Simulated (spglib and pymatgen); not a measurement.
Space group P6₃/mmc (No. 194); a = b = 8.3369 Å, c = 8.6091 Å, α = β = 90.00°, γ = 120.00°

```tsv
atom	site	symmetry	x	y	z
La	2b	-6m2	0.0000	0.0000	0.2500
La	6h	mm2	0.5013	0.0026	0.2500
Si	12k	.m.	0.3318	0.1659	0.0013
Rh	4f	3m.	0.3333	0.6667	0.0051
```

The cell is strained by -3 % along [110]; perpendicular directions and fractional coordinates are kept.

**Question.** What space group results, and how do the sites split?

**Answer.** Orthorhombic, point group mmm (order 8, from 24), Pearson symbol oS48. Geometry alone; nothing is said of energy. Sites in one of the equivalent settings:

Space group Cmcm (No. 63); a = 8.0868 Å, b = 14.4400 Å, c = 8.6091 Å, α = 90.00°, β = 90.00°, γ = 90.00°

```
atom  site  symmetry       x       y       z
----  ----  --------  ------  ------  ------
La      4c       m2m  0.0000  0.0000  0.2500
La      8g       ..m  0.2520  0.2493  0.2500
La      4c       m2m  0.0000  0.5013  0.2500
Si     16h         1  0.2489  0.0830  0.0013
Si      8f       m..  0.0000  0.1659  0.5013
Rh      8f       m..  0.0000  0.3333  0.0051
```

The structure is the DFT-relaxed one (GGA, GGA+U or r2SCAN) of Materials Project entry mp-1191810. Analysis: spglib and pymatgen, 0.01 Å.
